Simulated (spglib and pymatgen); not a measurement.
Space group Pbam (No. 55); a = 7.7402 Å, b = 11.3580 Å, c = 3.8208 Å, α = β = γ = 90.00°

```tsv
atom	site	symmetry	x	y	z
Dy	4h	..m	0.0323	0.3278	0.5000
Sn	2a	..2/m	0.0000	0.0000	0.0000
S	2c	..2/m	0.0000	0.5000	0.0000
S	4g	..m	0.3248	0.3039	0.0000
S	4h	..m	0.1716	0.0977	0.5000
```

In the conventional cell, repeated periodically, the S atom at (0.3248, 0.3039, 0.0000) of the first cell is replaced by Sc; no atom relaxes.

Task: Which space group has the crystal after this change?

Result: Monoclinic, point group m (order 2, from 8), Pearson symbol mP16. Geometry alone; nothing is said of energy. Sites in one of the equivalent settings:

Space group Pm (No. 6); a = 7.740 Å, b = 3.821 Å, c = 11.358 Å, α = β = γ = 90.00°

| atom | site | symmetry | x | y | z |
|---|---|---|---|---|---|
| Dy | 1b | m | 0.5323 | 0.5000 | 0.1722 |
| Dy | 1b | m | 0.4677 | 0.5000 | 0.8278 |
| Dy | 1b | m | 0.0323 | 0.5000 | 0.3278 |
| Dy | 1b | m | 0.9677 | 0.5000 | 0.6722 |
| Sn | 1a | m | 0.5000 | 0.0000 | 0.5000 |
| Sn | 1a | m | 0.0000 | 0.0000 | 0.0000 |
| S | 1a | m | 0.0000 | 0.0000 | 0.5000 |
| S | 1a | m | 0.5000 | 0.0000 | 0.0000 |
| S | 1a | m | 0.8248 | 0.0000 | 0.1961 |
| S | 1a | m | 0.1752 | 0.0000 | 0.8039 |
| Sc | 1a | m | 0.3248 | 0.0000 | 0.3039 |
| S | 1a | m | 0.6752 | 0.0000 | 0.6961 |
| S | 1b | m | 0.6716 | 0.5000 | 0.4023 |
| S | 1b | m | 0.3284 | 0.5000 | 0.5977 |
| S | 1b | m | 0.1716 | 0.5000 | 0.0977 |
| S | 1b | m | 0.8284 | 0.5000 | 0.9023 |

Structure: Materials Project mp-1189757, relaxed with DFT. (spglib and pymatgen; tolerance 0.01 Å.)
